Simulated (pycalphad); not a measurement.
Computed with pycalphad from the COST 507 light-alloy database (1999), at 1 atm. The database dates from 1999; later assessments differ in places, in temperatures and in the compounds included. Kinetics are ignored, which matters at the lower temperatures.

Molar enthalpy of Mg-5.46Al-12.81Cu (at.%) in equilibrium (SER reference):

```
T (°C)  H (kJ/mol)                      phases
------  ----------  --------------------------
777          26.73                      LIQUID
727          25.05                      LIQUID
677          23.38                      LIQUID
627          21.71                      LIQUID
577          20.10                      LIQUID
552          19.31                      LIQUID
527          18.29          LIQUID + LAVES_C15
477           7.62          HCP_A3 + LAVES_C15
452           6.86          HCP_A3 + LAVES_C15
427           6.12          HCP_A3 + LAVES_C15
377           4.65  HCP_A3 + LAVES_C15 + CUMG2
327           3.22  HCP_A3 + LAVES_C15 + CUMG2
277           1.82  HCP_A3 + LAVES_C15 + CUMG2
227           0.45  HCP_A3 + LAVES_C15 + CUMG2
177          -0.89  HCP_A3 + LAVES_C15 + CUMG2
127          -2.20  HCP_A3 + LAVES_C15 + CUMG2
77           -3.49  HCP_A3 + LAVES_C15 + CUMG2
```

Cooling from 552 °C to 477 °C, across the freezing range, releases 11.7 kJ/mol, or 397 J/g. The slope is 32 J/(mol K) in the liquid and 30 J/(mol K) just below the solidus, where it includes any heat of precipitation. Liquidus 538 °C, solidus 487 °C. Changes were sought between steps of 25 K, so a narrower field can be missed.

Database names, with the compositions (at.%) that they take in these runs: LAVES_C15: Cu 42-47 Mg 33 Al 20-24; CUMG2: Mg 67 Cu 33. HCP_A3 is hcp.
